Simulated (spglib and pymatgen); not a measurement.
Space group I4/m (No. 87); a = 6.041 Å, b = 6.041 Å, c = 8.614 Å, α = 90.00°, β = 90.00°, γ = 90.00°

```tsv
atom	site	symmetry	x	y	z
Ba	4d	-4..	0.0000	0.5000	0.2500
Tb	2a	4/m..	0.0000	0.0000	0.0000
Nb	2b	4/m..	0.0000	0.0000	0.5000
O	8h	m..	0.2317	0.2971	0.0000
O	4e	4..	0.0000	0.0000	0.2639
```

Q: List the strongest reflections for Fe Kα radiation (λ = 1.93735 Å).

A: Simulated powder pattern, Fe Kα, λ = 1.93735 Å (kinematic, ideal powder, no thermal factors, no anomalous dispersion; the 30 strongest lines at most, above 1 %, up to 2θ = 90°):

```json
[
 {"2θ (°)": "22.59", "I/Imax (%)": "3.7", "hkl": "(101)"},
 {"2θ (°)": "37.25", "I/Imax (%)": "100", "hkl": "(112)"},
 {"2θ (°)": "37.41", "I/Imax (%)": "51", "hkl": "(200)"},
 {"2θ (°)": "43.87", "I/Imax (%)": "1.2", "hkl": "(103)"},
 {"2θ (°)": "44.14", "I/Imax (%)": "2.8", "hkl": "(121)+(211)"},
 {"2θ (°)": "46.12", "I/Imax (%)": "2.5", "hkl": "(202)"},
 {"2θ (°)": "53.46", "I/Imax (%)": "15", "hkl": "(004)"},
 {"2θ (°)": "53.94", "I/Imax (%)": "28", "hkl": "(220)"},
 {"2θ (°)": "58.98", "I/Imax (%)": "1.6", "hkl": "(123)+(213)"},
 {"2θ (°)": "67.07", "I/Imax (%)": "20", "hkl": "(204)"},
 {"2θ (°)": "67.38", "I/Imax (%)": "40", "hkl": "(312)+(132)"},
 {"2θ (°)": "79.40", "I/Imax (%)": "18", "hkl": "(224)"},
 {"2θ (°)": "79.79", "I/Imax (%)": "8.7", "hkl": "(400)"}
]
```

Coordinates from mp-6254 of the Materials Project (computed, not measured). Worked out with spglib and pymatgen to 0.01 Å.
